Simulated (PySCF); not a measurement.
Gas-phase reaction: 3 GaBr + 2 CF₂ ⇌ GaBr₃ + 2 GaF + 2 CF

Computed with PySCF and rigid-rotor harmonic-oscillator thermochemistry at 1 bar. † marks an energy on the PBE0/def2-TZVP geometry and frequencies; other levels use their own. 6-31G* has spherical d functions here. Open shells (unrestricted): CF (multiplicity 2); the rest are closed-shell singlets. Spin-orbit splitting is ignored; it lowers the true energy and changes the entropy of CF. Br, Ga: all electrons, no relativistic terms.

BLYP/def2-TZVP† gives ΔH°(298 K) = 204 kJ.

### Question
What do HF/6-31G*, PBE0/def2-SVP†, r2SCAN/def2-TZVP† give?

### Answer
HF/6-31G*: 81 kJ; PBE0/def2-SVP†: 208 kJ; r2SCAN/def2-TZVP†: 159 kJ. For scale, ΔH°(298 K) is 204 kJ at this level, 192 kJ at ωB97M-V/def2-TZVP†, and runs from 55 to 266 kJ over the 20 levels computed.
